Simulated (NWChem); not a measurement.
```tsv
	SMILES	formula	geometry optimised at
A	BNC	CH6BN	PBE0/def2-SVP
B	C[NH][InH2]	CH6InN	PBE0/def2-SVP
C	C[O][Mg][CH3]	C2H6MgO	PBE0/def2-SVP
D	C[NH][AlH2]	CH6AlN	PBE0/def2-SVP
```

Q: Rank by lowest singlet excitation energy, lowest first, as NWChem gives it at B3LYP/def2-SVPD, TDA; def2 core potentials past Kr. Flexible species stand in one conformer each, which need not be the lowest.

A: B (4.48 eV), C (4.79 eV), D (5.41 eV), A (6.92 eV)
